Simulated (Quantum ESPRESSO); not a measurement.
Ca$_{4}$TeSe$_{3}$, space group Pm-3m (No. 221):

```yaml
crystal:
  lattice:
    - [6.07865, 0.00000, 0.00000]
    - [0.00000, 6.07865, 0.00000]
    - [0.00000, 0.00000, 6.07865]
  atoms:
    - { symbol: Ca, position: [0.00000, 0.00000, 0.00000] }
    - { symbol: Te, position: [0.50000, 0.00000, 0.00000] }
    - { symbol: Ca, position: [0.00000, 0.50000, 0.50000] }
    - { symbol: Se, position: [0.50000, 0.50000, 0.50000] }
    - { symbol: Ca, position: [0.50000, 0.00000, 0.50000] }
    - { symbol: Se, position: [0.00000, 0.00000, 0.50000] }
    - { symbol: Ca, position: [0.50000, 0.50000, 0.00000] }
    - { symbol: Se, position: [0.00000, 0.50000, 0.00000] }
```
The cell was made here from a computed Materials Project entry: one of 4 Se replaced by Te, cell and atoms relaxed (PBE without dispersion, pw.x of a modified build of Quantum ESPRESSO, symmetry kept). The parent is CaSe in Fm-3m; whether this form has been observed was not checked. The swapped cell is a model, not a known phase. Stability against distortions was not tested.

```csv
site,Wyckoff letter,site symmetry
Ca1,c,4/mmm
Te,b,m-3m
Ca2,a,m-3m
Se,d,4/mmm
```

Cores are frozen. Ca had no test against all-electron runs.

Question: Where does symmetry force the field gradient to vanish or to be axial, and what does the PAW reconstruction of the field gradient on a scalar-relativistic PBE ground state (Quantum ESPRESSO, JTH datasets) give?

Answer: 
```csv
site,by symmetry,Vzz (a.u.),η_Q
Ca1,"axial, η = 0 (an axis of order 3 or more)",-0.071,0.00
Te,vanishes (cubic site),0,–
Ca2,vanishes (cubic site),0,–
Se,"axial, η = 0 (an axis of order 3 or more)",under 0.02,–
```
